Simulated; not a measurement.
**Convergence study of the plane-wave cutoff for NaH (Fm-3m, 2 atoms in the cell)**

```
NaH
1.0
    0.00000     2.42780     2.42780
    2.42780     0.00000     2.42780
    2.42780     2.42780     0.00000
Na H
1 1
Direct
  0.00000   0.00000   0.00000
  0.50000   0.50000   0.50000
```

Method: PBE (plane waves, PAW).

Base settings: basis.ecutwfc = 420 eV; kpoints.mp_grid.grid = 9 9 9; hamiltonian.xc = pbe; hamiltonian.pseudopotentials = {kind: paw} (the program's default PAW files); scf.occupations.method = fermi_dirac; scf.occupations.width = 0.01 eV.

The second cell is the first with its lattice scaled by 0.98.

The mesh stays at the base's, so the ladder's end is converged at best in this setting alone.

The first pressure column holds the program's estimate of the finite-basis (Pulay) stress, which hides part of the cutoff error; the other is without it.

Only quantities that move along the ladder and can be compared are tabulated.

The count of work is k-points × plane waves × bands × iterations; it is no time. 

The starting cell has typed, rounded lattice constants, without a prior relaxation at this level. Its lattice was rescaled by up to half a per cent.

| basis.ecutwfc | free energy less the last step's (meV/atom) | energy of the compressed cell less the first (meV/atom) | pressure (GPa) | pressure without the Pulay estimate (GPa) | gap on the mesh (eV) | count of work / last |
|---|---|---|---|---|---|---|
| 145 eV | 11101.95 | -120.26 | -5.65 | -434.24 | 3.690 | 0.062 |
| 170 eV | 4511.93 | 43.75 | -0.08 | -207.36 | 3.862 | 0.056 |
| 190 eV | 2175.89 | 27.11 | -1.61 | -112.75 | 3.960 | 0.069 |
| 210 eV | 1053.15 | 18.77 | 0.03 | -61.22 | 3.986 | 0.074 |
| 230 eV | 501.17 | 1.32 | -0.40 | -32.71 | 4.006 | 0.11 |
| 250 eV | 237.30 | 0.56 | -0.41 | -17.39 | 4.023 | 0.11 |
| 295 eV | 40.14 | 1.71 | -0.36 | -3.88 | 4.037 | 0.14 |
| 335 eV | 8.84 | 1.87 | -0.35 | -1.12 | 4.038 | 0.17 |
| 380 eV | 2.47 | 2.00 | -0.33 | -0.48 | 4.039 | 0.25 |
| 420 eV | 1.16 | 2.00 | -0.33 | -0.40 | 4.039 | 0.22 |
| 460 eV | 0.56 | 1.99 | -0.33 | -0.37 | 4.039 | 0.31 |
| 505 eV | 0.22 | 2.00 | -0.33 | -0.35 | 4.039 | 0.30 |
| 565 eV | 0.08 | 2.01 | -0.33 | -0.33 | 4.039 | 0.43 |
| 630 eV | 0.06 | 2.01 | -0.33 | -0.33 | 4.039 | 0.46 |
| 735 eV | 0.04 | 2.01 | -0.33 | -0.33 | 4.039 | 0.53 |
| 840 eV | 0.01 | 2.01 | -0.33 | -0.33 | 4.039 | 0.76 |
| 1010 eV | 0.00 | 2.00 | -0.33 | -0.33 | 4.040 | 1.0 |

Coarsest basis.ecutwfc that holds the energy of the compressed cell less the first within 0.5 meV/atom of the last step, with all finer ones: 295 eV, at 0.14 of the last step's count of work; the step before is off by 1.4 meV/atom.

Coarsest basis.ecutwfc that holds the free energy within 5 meV/atom of the last step, with all finer ones: 380 eV, at 0.25 of the last step's count of work; the step before is off by 8.8 meV/atom.

Coarsest basis.ecutwfc that holds the pressure without the Pulay estimate within 0.5 GPa of the last step, with all finer ones: 380 eV, at 0.25 of the last step's count of work; the step before is off by 0.79 GPa.

The energy difference between the two cells stays within 1 meV/atom of the last step's from 295 eV on, the total only from 460 eV on: much of the error is common to both cells and cancels.

At the lowest cutoff the pressure without the Pulay estimate lies 434 GPa under the last step's, the usual sign of Pulay stress in an incomplete plane-wave basis.

Keys are those of the program.
